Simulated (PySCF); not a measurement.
Gas-phase reaction: 3 Cl2 + 3 Ge2H6 → 2 GeHCl3 + 4 GeH4

Energies from PySCF, thermal terms from the rigid-rotor harmonic-oscillator model, ideal gas at 1 bar. † marks an energy on the PBE0/def2-TZVP geometry and frequencies. All species are closed-shell singlets. Ge: all electrons, no relativistic terms.

LDA/def2-TZVP† gives ΔH°(298 K) = -785 kJ.

Problem. What do PBE/def2-TZVP†, PBE0/def2-SVP†, ωB97X-V/def2-TZVP† give?

Solution. PBE/def2-TZVP†: -782 kJ; PBE0/def2-SVP†: -886 kJ; ωB97X-V/def2-TZVP†: -860 kJ. For scale, ΔH°(298 K) is -785 kJ at this level, -851 kJ at ωB97M-V/def2-TZVP†, and runs from -962 to -781 kJ over the 19 levels computed.
